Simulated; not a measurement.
# What CaCu3 (built on the sites of a database entry of MgAg3) distorts into, part 2 of 2

Wanted: the energy along a soft mode of CaCu3 (built on the sites of a database entry of MgAg3) and the structure at the end.

DFT PBEsol, scalar-relativistic, plane waves, PAW.

So far, highest frequency on the path or at a solved wavevector (cm⁻¹): step 2 (phonons on a q mesh) 257. Also lowest frequency on the path (cm⁻¹): step 2 -61.6.

The structure was built from a prototype and need not be the compound's stable phase.

### Step 6. Relaxing from the distorted cell

Starting from the lowest point found, all atoms and the cell are let go, so that strain and other modes of the same symmetry can join in.

Contents of input.yaml:

```yaml
crystal:
  lattice:
    - [3.9752433592, 3.9752433592, 0.0]
    - [3.9752433592, 0.0, 3.9752433592]
    - [3.9752433592, 0.0, -3.9752433592]
  atoms:
    - { symbol: Ca, position: [0.0, 0.0, 0.0] }
    - { symbol: Ca, position: [0.0, 0.5, 0.5] }
    - { symbol: Cu, position: [0.5, -0.0754670778, 0.4245329222] }
    - { symbol: Cu, position: [0.5, 0.5754670778, 0.0754670778] }
    - { symbol: Cu, position: [0.1509341557, 0.4245329222, -0.0754670778] }
    - { symbol: Cu, position: [-0.1509341557, 0.0754670778, 0.5754670778] }
    - { symbol: Cu, position: [0.5, 0.0, 0.0] }
    - { symbol: Cu, position: [0.5, 0.5, 0.5] }
kpoints:
  mp_grid: { grid: [8, 8, 8] }
hamiltonian:
  xc: pbesol
scf:
  occupations: { method: methfessel_paxton, width: 0.15 }
output:
  forces: true
  stress: true
  eigenvalues: true
relax:
  adjacent_minimum: "off"
  f_tol: 0.002
  max_steps: 120
  cell: { stress_tol: 0.03 }
```

The run is started by

```bash
> dft run input.yaml --threads 8 --pin off --max-ram 14336MiB --backend cpu --events-out ev --progress --plain --runs-dir out
```

Numbers of over 12 decimals in the logs are rounded to 6 here.

What it wrote:

```text
[...]
Crystal: 8 atoms, lattice volume = 125.638 Å³
Basis set: ecut = 420 eV, 2445 PW (Γ), exchange–correlation on 80×80×80 points (8 copies of the dense FFT grid, shifted against one another)
Bands: 81, of which v1, the nominal top of the filled ones, is band 67 counted from 1 (66 counted from 0)
Symmetry: 16 space group operations
[...]
k-points: 59 of 512
[...]
SCF iter   1: F=—  HF=-43118.795489 eV  |F-HF|=—  |Δ(HF+E_count)|=         —  Δρ=1.43e-2  dr2=1.40e-1  ethr=1.77e-3  ⟨swp⟩=6.6  Hψ=19254  notcnv=0  defer=11
[...]
SCF iter   8: F=-43118.757582 eV  HF=-43118.757582 eV  |F-HF|=3.37e-8  |Δ(HF+E_count)|=   3.13e-7  S|Δr|=    0.00e0  Δρ=5.78e-6  dr2=5.60e-8  ethr=7.46e-11  ⟨swp⟩=7.7  Hψ=22824  notcnv=0
SCF 1 converged in 8 iterations: F = -43118.757582 eV  dr2 = 5.60e-8
[...]
relax step   1: F+E_penalty+E_count = -43118.75758161 eV  Δ(F+E_penalty+E_count) = +0.000e0 eV  max|allowed force component| = 2.106e-1 eV/Å  Δτ_max = 0.0000 Å  P = +2.215 GPa  Ω = 125.638 Å³  (8 SCF iters, dr2 threshold 1.00e-7 eV, accepted)
Crystal: 8 atoms, lattice volume = 129.482 Å³
Basis set: ecut = 420 eV, 2581 PW (Γ), exchange–correlation on 80×80×80 points (8 copies of the dense FFT grid, shifted against one another)
[...]
iter 1 solved again at ethr=1.54e-4 eV; its pass at ethr=3.10e-3 eV (dr2=2.07e-1 eV) is discarded
[...]
SCF iter   8: F=-43118.919054 eV  HF=-43118.919055 eV  |F-HF|=3.78e-7  |Δ(HF+E_count)|=   2.93e-6  S|Δr|=    0.00e0  Δρ=1.26e-5  dr2=3.03e-7  ethr=5.97e-10  ⟨swp⟩=4.1  Hψ=20221  notcnv=0
SCF 2 converged in 8 iterations: F = -43118.919054 eV  dr2 = 3.03e-7
relax step   2: F+E_penalty+E_count = -43118.91905417 eV  Δ(F+E_penalty+E_count) = -1.615e-1 eV  max|allowed force component| = 2.664e-1 eV/Å  Δτ_max = 0.0607 Å  P = -0.083 GPa  Ω = 129.482 Å³  energy of the carried Pulay correction = -1.239e-3 eV  (8 SCF iters, dr2 threshold 8.00e-7 eV, accepted)
Crystal: 8 atoms, lattice volume = 132.228 Å³
Basis set: ecut = 420 eV, 2615 PW (Γ), exchange–correlation on 80×80×80 points (8 copies of the dense FFT grid, shifted against one another)
[...]
SCF iter   9: F=-43118.856492 eV  HF=-43118.856492 eV  |F-HF|=1.07e-7  |Δ(HF+E_count)|=   5.31e-7  S|Δr|=    0.00e0  Δρ=1.09e-5  dr2=1.71e-7  ethr=5.97e-10  ⟨swp⟩=8.3  Hψ=21534  notcnv=0
SCF 3 converged in 9 iterations: F = -43118.856492 eV  dr2 = 1.71e-7
relax step   3: F+E_penalty+E_count = -43118.85649159 eV  Δ(F+E_penalty+E_count) = +6.256e-2 eV  max|allowed force component| = 9.173e-1 eV/Å  Δτ_max = 0.1868 Å  P = +1.179 GPa  Ω = 132.228 Å³  energy of the carried Pulay correction = -2.101e-3 eV  (9 SCF iters, dr2 threshold 8.00e-7 eV, rejected (line search))
[...]
relax step   4: F+E_penalty+E_count = -43118.99278526 eV  Δ(F+E_penalty+E_count) = -7.373e-2 eV  max|allowed force component| = 1.846e-1 eV/Å  Δτ_max = 0.0452 Å  P = -0.189 GPa  Ω = 129.981 Å³  energy of the carried Pulay correction = -1.397e-3 eV  (13 SCF iters, accepted)
[...]
relax step   5: F+E_penalty+E_count = -43119.01353302 eV  Δ(F+E_penalty+E_count) = -2.075e-2 eV  max|allowed force component| = 2.066e-2 eV/Å  Δτ_max = 0.0391 Å  P = +0.011 GPa  Ω = 130.434 Å³  energy of the carried Pulay correction = -1.540e-3 eV  (8 SCF iters, dr2 threshold 8.00e-7 eV, accepted)
[...]
relax step   6: F+E_penalty+E_count = -43119.01369259 eV  Δ(F+E_penalty+E_count) = -1.596e-4 eV  max|allowed force component| = 2.193e-3 eV/Å  Δτ_max = 0.0041 Å  P = -0.041 GPa  Ω = 130.609 Å³  energy of the carried Pulay correction = -1.595e-3 eV  (8 SCF iters, dr2 threshold 2.71e-8 eV, accepted)
[...]
relax step   7: F+E_penalty+E_count = -43119.01372250 eV  Δ(F+E_penalty+E_count) = -2.991e-5 eV  max|allowed force component| = 4.407e-5 eV/Å  Δτ_max = 0.0001 Å  P = -0.000 GPa  Ω = 130.550 Å³  energy of the carried Pulay correction = -1.577e-3 eV  (6 SCF iters, dr2 threshold 1.14e-8 eV, accepted)
[...]
relax step   8: F+E_penalty+E_count = -43119.01620957 eV  Δ(F+E_penalty+E_count) = -2.487e-3 eV  max|allowed force component| = 4.948e-4 eV/Å  Δτ_max = 0.0000 Å  P = +0.025 GPa  Ω = 130.550 Å³  stress off target by 7.41e-2 GPa  SCF on the basis re-selected at this cell (its energy is not comparable with the rows above)  (9 SCF iters)
[...]
relax step   9: F+E_penalty+E_count = -43119.01621447 eV  Δ(F+E_penalty+E_count) = -4.906e-6 eV  max|allowed force component| = 1.502e-4 eV/Å  Δτ_max = 0.0002 Å  P = +0.000 GPa  Ω = 130.584 Å³  energy of the carried Pulay correction = -1.334e-5 eV  (5 SCF iters, dr2 threshold 1.37e-8 eV, accepted)
[...]
SCF iter   7: F=-43119.016230 eV  HF=-43119.016230 eV  |F-HF|=7.28e-12  |Δ(HF+E_count)|=  1.46e-11  S|Δr|=    0.00e0  Δρ=4.26e-8  dr2=1.91e-12  ethr=1.00e-12  ⟨swp⟩=4.0  Hψ=20041  notcnv=0
SCF 10 converged in 7 iterations: F = -43119.016230 eV  dr2 = 1.91e-12
relax step  10: F+E_penalty+E_count = -43119.01622991 eV  Δ(F+E_penalty+E_count) = -1.544e-5 eV  max|allowed force component| = 1.305e-4 eV/Å  Δτ_max = 0.0000 Å  P = -0.000 GPa  Ω = 130.584 Å³  stress off target by 4.12e-3 GPa  SCF on the basis re-selected at this cell (its energy is not comparable with the rows above)  (7 SCF iters)
[...]
SCF converged after 7 iterations
[...]
Free energy (F): -43119.016230 eV
[...]
Internal energy: -43119.013610 eV  (E = F + TS)
E sigma→0 (E₀):  -43119.015575 eV
Entropy (-TS):   -0.002620 eV (-0.327 meV/atom)
Fermi energy:    12.096464 eV
[...]
--- Forces (eV/Å), atoms counted from 1 ---
  atom   1  Ca     0.00000000     0.00000000    -0.00000000
  atom   2  Ca     0.00000000     0.00000000     0.00000000
  atom   3  Cu    -0.00013047    -0.00000000     0.00000000
  atom   4  Cu     0.00013047    -0.00000000     0.00000000
  atom   5  Cu    -0.00000000     0.00013047     0.00000000
  atom   6  Cu     0.00000000    -0.00013047     0.00000000
  atom   7  Cu     0.00000000     0.00000000     0.00000000
  atom   8  Cu     0.00000000     0.00000000     0.00000000
  max |Σ_I F_I| component: 3.47e-17 eV/Å
--- Stress (GPa, compression-positive) ---
       -0.002254      -0.000000       0.000000
       -0.000000      -0.002254       0.000000
        0.000000       0.000000       0.004122
  P = ⅓ Tr σ = -0.0001 GPa (-0.001 kbar)
--- Band table (eV; the first three rows and the last of 59) ---
  k-point 0: bands = [... 63 lower, 10.3726, 11.3139, 12.1093, 12.1093, 13.0242, 13.0467, 13.0467, 13.5455, ... 10 higher]
  k-point 1: bands = [... 63 lower, 10.2599, 11.4300, 12.0347, 12.2008, 12.6065, 13.1607, 13.2043, 13.6659, ... 10 higher]
  k-point 2: bands = [... 63 lower, 10.2518, 11.4930, 11.8790, 12.0562, 12.1617, 13.1966, 13.4950, 13.5726, ... 10 higher]
  k-point 58: bands = [... 63 lower, 10.2100, 10.3413, 10.3413, 11.7342, 11.7342, 13.1754, 13.1754, 14.3281, ... 10 higher]
--- Relaxed structure (8 steps of the walk, 7 accepted, 2 SCFs on fresh bases) ---
  F+E_penalty+E_count = -43119.01622991 eV   max|allowed force component| = 1.305e-4 eV/Å   (the final SCF, on the basis selected at the relaxed cell)
  cell:  # Å, volume = 130.5837 Å³
    - [3.926266, 3.926266, 0.0]
    - [3.926266, 0, 4.235449]
    - [3.926266, 0, -4.235449]
  atoms:
    - { symbol: Ca, position: [2.181908526382533e-19, -1.090954263191267e-19, -1.090954263191267e-19] }
    - { symbol: Ca, position: [2.1819085263825333e-19, 0.5, 0.5] }
    - { symbol: Cu, position: [0.5, -0.094260, 0.405740] }
    - { symbol: Cu, position: [0.5, 0.594260, 0.094260] }
    - { symbol: Cu, position: [0.188520, 0.405740, -0.094260] }
    - { symbol: Cu, position: [-0.188520, 0.094260, 0.594260] }
    - { symbol: Cu, position: [0.5, 0.0, 0.0] }
    - { symbol: Cu, position: [0.5, 0.500000, 0.500000] }
```

Wall time 1.8 min (8 threads of Arm Neoverse N1, shared host); peak memory 1.1 GiB; 14 min of CPU time.

Step by step:

```
step  energy less that of the first step (eV)  largest force component (eV/Å)  pressure (GPa)  volume (Å³)
   1                                   0.0000                          0.2106            2.21       125.64
   2                                  -0.1615                          0.2664           -0.08       129.48
   3                                  -0.0989                          0.9173            1.18       132.23
   4                                  -0.2352                          0.1846           -0.19       129.98
   5                                  -0.2560                          0.0207            0.01       130.43
   6                                  -0.2561                          0.0022           -0.04       130.61
   7                                  -0.2561                          0.0000            0.00       130.55
  8*                                  -0.2586                          0.0005            0.02       130.55
   9                                  -0.2586                          0.0001            0.00       130.58
 10*                                  -0.2586                          0.0001            0.00       130.58
```

Relaxation steps marked * repeat the geometry before them on a plane-wave basis chosen anew for their cell, so energy and pressure can jump there. Relaxation step 3 was tried and not accepted.

Forces are held to the 16 operations that the run works with; a distortion that breaks them can't arise in this run.

| conventional cell, symmetrised | before | after | change |
| --- | --- | --- | --- |
| a (Å) | 5.622 | 5.553 | -1.2 % |
| b (Å) | 5.622 | 5.553 | -1.2 % |
| c (Å) | 7.950 | 8.471 | +6.5 % |
| volume (Å³/atom) | 15.70 | 16.32 | +3.9 % |

The atoms that moved most (Å, as changes of fractional coordinates times the final cell):

```csv
atom,dx,dy,dz,length
Cu5,0.000,0.148,0.000,0.148
Cu6,0.000,-0.148,0.000,0.148
Cu3,-0.148,0.000,0.000,0.148
Cu4,0.148,0.000,0.000,0.148
```

Numbers from this step:

```
pressure        : -1.29e-4 GPa
volume per atom : 16.32 Å³
```

The distorted start has space group I4/mcm; the relaxation ends in I4/mcm.

### Step 7. The new phase in its own primitive cell

The relaxed structure is symmetrised, reduced to its primitive cell and relaxed tightly, as its phonons need.

Contents of input.yaml:

```yaml
crystal:
  lattice:
    - [-2.776289175, 2.776289175, 4.2354494469]
    - [2.776289175, -2.776289175, 4.2354494469]
    - [2.776289175, 2.776289175, -4.2354494469]
  atoms:
    - { symbol: Ca, position: [0.75, 0.75, 0.0] }
    - { symbol: Ca, position: [0.25, 0.25, 0.0] }
    - { symbol: Cu, position: [0.3442600733, 0.1557399267, 0.5] }
    - { symbol: Cu, position: [0.6557399267, 0.8442600733, 0.5] }
    - { symbol: Cu, position: [0.8442600733, 0.3442600733, 0.1885201466] }
    - { symbol: Cu, position: [0.1557399267, 0.6557399267, 0.8114798534] }
    - { symbol: Cu, position: [0.75, 0.25, 0.5] }
    - { symbol: Cu, position: [0.25, 0.75, 0.5] }
kpoints:
  mp_grid: { grid: [8, 8, 8] }
hamiltonian:
  xc: pbesol
scf:
  occupations: { method: methfessel_paxton, width: 0.15 }
output:
  forces: true
  stress: true
  eigenvalues: true
relax:
  adjacent_minimum: "off"
  f_tol: 0.001
  max_steps: 60
  cell: { stress_tol: 0.01 }
```

What it wrote:

```text
[...]
Crystal: 8 atoms, lattice volume = 130.584 Å³
Basis set: ecut = 420 eV, 2583 PW (Γ), exchange–correlation on 80×80×80 points (8 copies of the dense FFT grid, shifted against one another)
Bands: 81, of which v1, the nominal top of the filled ones, is band 67 counted from 1 (66 counted from 0)
Symmetry: 16 space group operations
[...]
k-points: 59 of 512
[...]
atoms:
    - { symbol: Ca, position: [0.75, 0.75, 0.0] }
    - { symbol: Ca, position: [0.250000, 0.250000, 0.0] }
    - { symbol: Cu, position: [0.3442600733, 0.155740, 0.5] }
    - { symbol: Cu, position: [0.6557399267, 0.844260, 0.5] }
    - { symbol: Cu, position: [0.844260, 0.344260, 0.188520] }
    - { symbol: Cu, position: [0.155740, 0.6557399267, 0.811480] }
    - { symbol: Cu, position: [0.750000, 0.25, 0.500000] }
    - { symbol: Cu, position: [0.25, 0.750000, 0.500000] }
[key lines of the parts left out:]
SCF converged after 7 iterations
Free energy (F): -43119.016230 eV
Fermi energy:    12.096463 eV
P = ⅓ Tr σ = -0.0001 GPa (-0.001 kbar)
```

Wall time 22 s (8 threads); peak memory 1 GiB.

Little changed from the start: no atom moved by 0.005 Å and no cell edge by 0.1 %.

This step gave:

- pressure: -1.28e-4 GPa

The largest force component left is 0.092 meV/Å and the pressure is 0.000 GPa, within the tolerances set. The cell now holds 16.32 Å³/atom.

### Step 8. Modes of the new phase, k-mesh 8×8×8

A relaxed structure may still be a saddle point, so its zone-centre modes are computed. No field response is asked, since the mesh shows no gap.

Edit input.yaml of step 7 so:

```diff
@@ -21,9 +21,4 @@
 output:
-  forces: true
-  stress: true
   eigenvalues: true
-relax:
-  adjacent_minimum: "off"
-  f_tol: 0.001
-  max_steps: 60
-  cell: { stress_tol: 0.01 }
+phonons:
+  method: dfpt
```

What it wrote:

```text
Engine: dft, aarch64-unknown-linux-gnu
Pseudopotentials: kind: paw
Pseudopotential: Ca, paw, valence charge 10, recommended cutoff 420 eV (normal), Ca.paw
Pseudopotential: Cu, paw, valence charge 19, recommended cutoff 420 eV (normal), Cu.paw
Functional definition: PBEsol
  exchange = pbesol_x
  correlation = pbesol_c
Crystal: 8 atoms, lattice volume = 130.584 Å³
Basis set: ecut = 420 eV, 2583 PW (Γ), exchange–correlation on 80×80×80 points (8 copies of the dense FFT grid, shifted against one another)
Bands: 81, of which v1, the nominal top of the filled ones, is band 67 counted from 1 (66 counted from 0)
Symmetry: 16 space group operations
k-points: 260 of 512 (irreducible under 1 space group operation, time reversal used)
Non-local potential: Ca, projectors of the file, l = 0: 3, l = 1: 2, l = 2: 2
Non-local potential: Cu, projectors of the file, l = 0: 3, l = 1: 2, l = 2: 3, l = 3: 1
PAW form: soft (Blöchl's): semilocal exchange-correlation on the pseudo side does not see the compensation charge
PAW frozen core: Ca, regenerated for the run's functional, and the local potential with it (the file was generated under x = pbe(κ = 0.804, μ = 0.219515), c = pbe(β = 0.066725))
PAW frozen core: Cu, regenerated for the run's functional, and the local potential with it (the file was generated under x = pbe(κ = 0.804, μ = 0.219515), c = pbe(β = 0.066725))
PAW one-centre angular grid: Ca, 110 points (default); XC on 64 Gauss nodes
PAW one-centre angular grid: Cu, 590 points (default); XC on 64 Gauss nodes
Initial density: superposition of atomic densities (neutral atoms: chi_scale 0, normalization atom), corrected by the library's trained network
Initial wavefunctions: pseudopotential atomic-orbital guess
Functional: x = pbesol(κ = 0.804, μ = 0.123457), c = pbesol(β = 0.046)
SCF iter   1: F=—  HF=-43119.055300 eV  |F-HF|=—  |Δ(HF+E_count)|=         —  Δρ=1.45e-2  dr2=1.49e-1  ethr=1.77e-3  ⟨swp⟩=6.6  Hψ=84474  notcnv=0  defer=63
preconditioner: auto → Kerker (q_TF=auto, 2.740 Å⁻¹)  [metal: Δε(μ)=0.011 eV  Ē_g=9.130 eV  σ=0.150 eV  W_gap=0.06  n_scr=58 (ndim 8)  ℏωp=29.4 eV  f_vac=0.000  D(μ)=3.26/eV (n_scr^D=14)]
SCF iter   2: F=—  HF=-43119.019568 eV  |F-HF|=—  |Δ(HF+E_count)|=   3.57e-2  S|Δr|=    0.00e0  Δρ=2.85e-3  dr2=8.50e-3  ethr=1.11e-4  ⟨swp⟩=2.0  Hψ=34055  notcnv=0  defer=156
SCF iter   3: F=—  HF=-43119.017507 eV  |F-HF|=—  |Δ(HF+E_count)|=   2.06e-3  S|Δr|=    0.00e0  Δρ=1.81e-3  dr2=3.78e-3  ethr=6.35e-6  ⟨swp⟩=2.0  Hψ=20693  notcnv=0  defer=156
SCF iter   4: F=—  HF=-43119.016222 eV  |F-HF|=—  |Δ(HF+E_count)|=   1.29e-3  S|Δr|=    0.00e0  Δρ=3.39e-4  dr2=2.16e-4  ethr=2.82e-6  ⟨swp⟩=2.0  Hψ=28815  notcnv=0  defer=156
SCF iter   5: F=—  HF=-43119.016253 eV  |F-HF|=—  |Δ(HF+E_count)|=   3.12e-5  S|Δr|=    0.00e0  Δρ=1.60e-4  dr2=6.72e-5  ethr=1.61e-7  ⟨swp⟩=2.0  Hψ=28276  notcnv=0  defer=156
SCF iter   6: F=—  HF=-43119.016236 eV  |F-HF|=—  |Δ(HF+E_count)|=   1.70e-5  S|Δr|=    0.00e0  Δρ=1.45e-4  dr2=1.73e-5  ethr=5.02e-8  ⟨swp⟩=2.0  Hψ=28297  notcnv=0  defer=156
SCF iter   7: F=—  HF=-43119.016229 eV  |F-HF|=—  |Δ(HF+E_count)|=   6.98e-6  S|Δr|=    0.00e0  Δρ=5.12e-5  dr2=3.15e-6  ethr=1.29e-8  ⟨swp⟩=2.0  Hψ=36587  notcnv=0  defer=156
SCF iter   8: F=—  HF=-43119.016230 eV  |F-HF|=—  |Δ(HF+E_count)|=   1.04e-6  S|Δr|=    0.00e0  Δρ=1.03e-5  dr2=1.45e-7  ethr=2.35e-9  ⟨swp⟩=2.0  Hψ=27119  notcnv=0  defer=156
SCF iter   9: F=—  HF=-43119.016230 eV  |F-HF|=—  |Δ(HF+E_count)|=   1.02e-8  S|Δr|=    0.00e0  Δρ=2.79e-6  dr2=1.03e-8  ethr=1.08e-10  ⟨swp⟩=2.0  Hψ=30369  notcnv=0  defer=156
SCF iter  10: F=—  HF=-43119.016230 eV  |F-HF|=—  |Δ(HF+E_count)|=   1.68e-9  S|Δr|=    0.00e0  Δρ=4.92e-7  dr2=3.98e-10  ethr=7.69e-12  ⟨swp⟩=2.0  Hψ=28133  notcnv=0  defer=156
SCF iter  11: F=—  HF=-43119.016230 eV  |F-HF|=—  |Δ(HF+E_count)|=  4.37e-11  S|Δr|=    0.00e0  Δρ=1.40e-7  dr2=3.51e-11  ethr=1.00e-12  ⟨swp⟩=1.0  Hψ=19153  notcnv=0  defer=156
SCF iter  12: F=-43119.016230 eV  HF=-43119.016230 eV  |F-HF|=1.46e-11  |Δ(HF+E_count)|=  7.28e-12  S|Δr|=    0.00e0  Δρ=4.43e-8  dr2=3.00e-12  ethr=1.00e-12  ⟨swp⟩=9.7  Hψ=112236  notcnv=0
SCF 1 converged in 12 iterations: F = -43119.016230 eV  dr2 = 3.00e-12
[...]
DFPT response loops at Γ: preconditioner auto → Kerker (q_TF=auto, 2.740 Å⁻¹) (partly filled bands, converged f_vac=0.000); β = 1.00, the filter's whole step (`scf.mixing.beta` (0.50) is not read by the response loops under this deck's `scf.mixing.preconditioner`; to damp them name `kerker` or `kerker_dos`, under which they read `scf.mixing.beta`, and type it under 1.00, their step now; both keys bind the ground state too); Broyden in place of MSR1
```

The job ended after 5.2 min (8 threads; peak memory 7.4 GiB).

The run was cut off at the time limit after its SCF cycle had converged; no result of it is taken.

The program's message: “Warning: RAYON”

### Step 9. Summary of results

```yaml
unstable_mode_of_the_parent: q = (-0.5, -0.5, -0.5), 57i cm⁻¹
depth_at_the_lowest_point_sampled: 51.0 meV/atom
largest_atomic_shift_at_that_point: 0.6 Å
space_group_reached_within_0p01_a: I4/mcm
energy_gained_over_the_parent_first_relaxation_on_the_mesh_of_the_frozen_mode: 83.1 meV/atom
volume_per_atom_phase_reached: 16.3 Å³
```

**Reading.** Along this mode the structure falls into I4/mcm, 83.1 meV/atom below the parent. At the parent's cell the well is 51.01 meV/atom deep on the steps tried, with its lowest point at a shift of 0.6 Å. That is the last step tried, so the steps alone don't bracket the bottom of the well. Relaxing atoms and cell changes the gain by +32.09 meV/atom against the lowest step (energies at zero smearing). The modes of the phase reached were not computed on this path. Of the 5 patterns followed to their end from this parent, this one ends 11.4 meV/atom above the lowest, I4/mmm. Each path keeps the symmetry of its pattern, so a lower phase may lie along a pattern not tried. The q mesh stands for a supercell only 8.0 Å across, so branches between the solved wavevectors are rough. With no gap, or one that is small against the smearing, the frequencies hang on the k mesh and the smearing, most of all near Kohn anomalies. The phonon runs are without spin polarisation, although the cell has an odd electron count. The starting cell was built on a prototype and not taken from a measurement, so the phase need not exist.

[Logs are printed without paths, hosts, clocks, repeated set-up lines and the standing remarks that a program may print on its own settings, such as how far it seeks lower states.]

[Hosts, paths, dates, database ids (printed as entryN), source tags and the programs' standing remarks are cut or masked in the printed files.]
